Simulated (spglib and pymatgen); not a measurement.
A powder of Sr(AsPt)2 is tetragonal.

Simulated powder pattern, Cu Kα, λ = 1.54184 Å (kinematic, ideal powder, no thermal factors, no anomalous dispersion; the 18 strongest lines at most, above 1 %, up to 2θ = 90°):

```
2θ (°)  I/Imax (%)
------  ----------
17.75           35
21.48           23
26.52           18
29.20           48
33.15           98
33.35           69
39.68          100
43.78           15
46.02           68
49.84           17
52.77           38
57.36           34
62.84           21
65.51           15
67.88           25
76.48           31
85.49           11
89.54           20
```

Problem. Index the lines and give the lattice centring and cell parameters.

Solution. Centring P, a = 4.5432 Å, b = 4.5432 Å, c = 9.9944 Å, α = 90.00°, β = 90.00°, γ = 90.00°. Lines: 17.75° (002), 21.48° (101), 26.52° (102), 29.20° (111), 33.15° (112), 33.35° (103), 39.68° (200), 43.78° (202), 46.02° (114), 49.84° (105), 52.77° (213), 57.36° (220), 62.84° (116), 65.51° (215), 67.88° (312), 76.48° (314), 85.49° (400), 89.54° (208). The structure behind the pattern has space group P4/nmm, origin choice 1 (No. 129); the lines alone need not fix it.

The structure is the DFT-relaxed one (GGA, GGA+U or r2SCAN) of Materials Project entry mp-1079325. (spglib and pymatgen; tolerance 0.01 Å.)
